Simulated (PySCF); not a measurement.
Gas-phase reaction: H3SiNH2 + 2 SiH2 → trisilylamine

Energies from PySCF, thermal terms from the rigid-rotor harmonic-oscillator model, ideal gas at 1 bar. † marks an energy on the PBE0/def2-TZVP geometry and frequencies; other levels use their own. 6-31G* has spherical d functions here. All species are closed-shell singlets. B3LYP is the form with VWN-RPA correlation. H3SiNH2: computed as isolated molecules; such fragments, hydroxides, amides, oligomers or adducts are transient or little studied in the gas.

B3LYP/6-31G* gives ΔH°(298 K) = -525 kJ.

### Question
What do PBE/def2-SVP, BLYP/def2-TZVP†, ωB97X-V/def2-TZVP† give?

### Answer
PBE/def2-SVP: -543 kJ; BLYP/def2-TZVP†: -499 kJ; ωB97X-V/def2-TZVP†: -592 kJ. For scale, ΔH°(298 K) is -525 kJ at this level, -564 kJ at ωB97M-V/def2-TZVP†, and runs from -619 to -499 kJ over the 17 levels computed († marks an energy on the PBE0/def2-TZVP geometry).
